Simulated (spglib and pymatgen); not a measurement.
```yaml
crystal:
  lattice:
    - [-5.20684, 5.20684, 1.85126]
    - [5.20684, -5.20684, 1.85126]
    - [5.20684, 5.20684, -1.85126]
  atoms:
    - { symbol: Nb, position: [0.00000, 0.00000, 0.00000] }
    - { symbol: Nb, position: [0.61852, 0.31165, 0.93017] }
    - { symbol: Nb, position: [0.38148, 0.68835, 0.06983] }
    - { symbol: Nb, position: [0.68835, 0.61852, 0.30687] }
    - { symbol: Nb, position: [0.31165, 0.38148, 0.69313] }
    - { symbol: Te, position: [0.71554, 0.06182, 0.77736] }
    - { symbol: Te, position: [0.28446, 0.93818, 0.22264] }
    - { symbol: Te, position: [0.93818, 0.71554, 0.65372] }
    - { symbol: Te, position: [0.06182, 0.28446, 0.34628] }
```

Write the same structure as an XYZ file.


```xyz
9
Lattice="-5.2068 5.2068 1.8513 5.2068 -5.2068 1.8513 5.2068 5.2068 -1.8513" Properties=species:S:1:pos:R:3 pbc="T T T"
Nb     0.0000     0.0000     0.0000
Nb     3.2454     6.4411     0.0000
Nb     1.9614    -1.2342     1.8513
Nb     1.2342     1.9614     1.8513
Nb     3.9726     3.2454     0.0000
Te     0.6438     7.4514     0.0000
Te     4.5631    -2.2446     1.8513
Te     2.2446     4.5631     1.8513
Te     2.9623     0.6438     0.0000
```

The structure is the DFT-relaxed one (GGA, GGA+U or r2SCAN) of Materials Project entry mp-30797. Analysis: spglib and pymatgen, 0.01 Å.
